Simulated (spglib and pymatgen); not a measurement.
```cif
data_C8Co4Sm4
_chemical_formula_sum 'Sm4 Co4 C8'
_space_group_name_H-M_alt 'Cc'
_space_group_IT_number 9
_space_group_name_Hall 'C -2yc'
_cell_length_a 5.28318
_cell_length_b 5.28913
_cell_length_c 7.32372
_cell_angle_alpha 90.000
_cell_angle_beta 101.512
_cell_angle_gamma 90.000
loop_
_atom_site_label
_atom_site_type_symbol
_atom_site_symmetry_multiplicity
_atom_site_Wyckoff_symbol
_atom_site_fract_x
_atom_site_fract_y
_atom_site_fract_z
_atom_site_occupancy
Sm1 Sm 4 a 0.44207 0.07148 0.80729 1
Co1 Co 4 a 0.49907 0.57016 0.00051 1
C1 C 4 a 0.27005 0.31832 0.07957 1
C2 C 4 a 0.42481 0.42477 0.23362 1
```

Task: Compute the powder pattern for Cu Kα radiation (λ = 1.54184 Å).

Result: Simulated powder pattern, Cu Kα, λ = 1.54184 Å (kinematic, ideal powder, no thermal factors, no anomalous dispersion; the 30 strongest lines at most, above 1 %, up to 2θ = 90°):

| 2θ (°) | d (Å) | I/Imax (%) | hkl |
|---|---|---|---|
| 24.05 | 3.700 | 38 | (110) |
| 24.81 | 3.588 | 38 | (002) |
| 28.68 | 3.113 | 26 | (111) |
| 32.18 | 2.782 | 100 | (-1 1 2) |
| 33.90 | 2.645 | 29 | (020) |
| 34.65 | 2.588 | 66 | (200) |
| 36.20 | 2.481 | 61 | (021) |
| 37.32 | 2.410 | 90 | (112) |
| 38.62 | 2.332 | 32 | (-2 0 2) |
| 41.95 | 2.154 | 18 | (-1 1 3) |
| 42.46 | 2.129 | 11 | (022) |
| 49.07 | 1.856 | 35 | (-2 2 1) |
| 49.26 | 1.850 | 21 | (220) |
| 50.90 | 1.794 | 16 | (004) |
| 52.31 | 1.749 | 8.9 | (-2 2 2) |
| 52.84 | 1.733 | 11 | (221) |
| 53.49 | 1.713 | 23 | (-1 1 4) |
| 55.74 | 1.649 | 9.9 | (-1 3 1) |
| 56.06 | 1.641 | 10 | (310) |
| 57.14 | 1.612 | 12 | (-3 1 2) |
| 57.49 | 1.603 | 16 | (131) |
| 60.48 | 1.531 | 9.4 | (114) |
| 66.18 | 1.412 | 19 | (-1 3 3) |
| 67.08 | 1.395 | 15 | (312) |
| 69.98 | 1.344 | 14 | (-3 1 4) |
| 70.90 | 1.329 | 14 | (133) |
| 72.72 | 1.300 | 12 | (041) |
| 80.96 | 1.187 | 8.9 | (331) |
| 81.65 | 1.179 | 10 | (-2 4 1) |
| 82.78 | 1.166 | 9.5 | (-3 3 3) |

Coordinates from mp-1079121 of the Materials Project (computed, not measured). Worked out with spglib and pymatgen to 0.01 Å.
